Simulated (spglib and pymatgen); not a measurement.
Simulated powder pattern, Cu Kα, λ = 1.54184 Å (kinematic, ideal powder, no thermal factors, no anomalous dispersion; the 14 strongest lines at most, above 1 %, up to 2θ = 90°):

| 2θ (°) | I/Imax (%) |
|---|---|
| 17.77 | 36 |
| 19.99 | 42 |
| 25.25 | 23 |
| 26.87 | 44 |
| 29.69 | 27 |
| 31.05 | 45 |
| 32.41 | 65 |
| 36.05 | 100 |
| 37.20 | 96 |
| 39.36 | 24 |
| 40.61 | 46 |
| 41.51 | 24 |
| 47.32 | 23 |
| 64.75 | 25 |

Problem. Pick the candidate that matches the pattern.
A) Ce2Zn17, R-3m, hexagonal axes (No. 166), a = b = 8.9517 Å, c = 13.0968 Å, α = β = 90.00°, γ = 120.00°
B) SiSe2, P2₁/c (No. 14), a = 6.5028 Å, b = 17.3336 Å, c = 6.2540 Å, α = γ = 90.00°, β = 101.41°
C) SiO2, R-3, hexagonal axes (No. 148), a = b = 12.4918 Å, c = 7.1125 Å, α = β = 90.00°, γ = 120.00°
D) Ce2Si7, Cmmm (No. 65), a = 7.0550 Å, b = 9.9814 Å, c = 4.4427 Å, α = β = γ = 90.00°

Solution. D, Ce2Si7, Cmmm (No. 65), a = 7.0550 Å, b = 9.9814 Å, c = 4.4427 Å, α = β = γ = 90.00°

Other candidates: SiSe2, DFT-relaxed, Materials Project mp-1250007; Ce2Zn17, DFT-relaxed, Materials Project mp-542458; SiO2, DFT-relaxed, Materials Project mp-559550.

Coordinates from mp-1079241 of the Materials Project (computed, not measured). (spglib and pymatgen; tolerance 0.01 Å.)
